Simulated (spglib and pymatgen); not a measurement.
The cell below is in an arbitrary setting: basis, origin, orientation and order of atoms are not standard.

```
CELL_PARAMETERS angstrom
     -5.45290    -4.16699    -7.77955
     -1.51071    -2.13011     9.11666
      1.83580     2.83646    11.02755
ATOMIC_POSITIONS crystal
  F  0.78892 0.01190 0.72288
  F  0.16555 0.90860 0.48848
  F  0.25377 0.90860 0.98848
  F  0.20250 0.01190 0.22288
  F  0.72452 0.14542 0.17814
  F  0.34789 0.24872 0.41254
  F  0.25967 0.24872 0.91254
  F  0.31094 0.14542 0.67814
  Li 0.12665 0.57866 0.70051
  Li 0.38679 0.57866 0.20051
  Lu 0.88085 0.57866 0.20051
  Lu 0.63259 0.57866 0.70051
```

Find the space group, the conventional cell and the occupied Wyckoff positions.

Monoclinic, point group 2/m, Pearson symbol mS24; the primitive cell holds 12 atoms. Sites, in one of the equivalent choices of origin:

Space group C2/c (No. 15); a = 7.1028 Å, b = 10.3740 Å, c = 5.0402 Å, α = 90.00°, β = 134.32°, γ = 90.00°

```tsv
atom	site	symmetry	x	y	z
Li	4e	2	0.0000	0.1199	0.7500
Lu	4e	2	0.0000	0.3741	0.2500
F	8f	1	0.3350	0.2941	0.3679
F	8f	1	0.2834	0.0432	0.2056
```

Coordinates from mp-561430 of the Materials Project (computed, not measured). (spglib and pymatgen; tolerance 0.01 Å.)
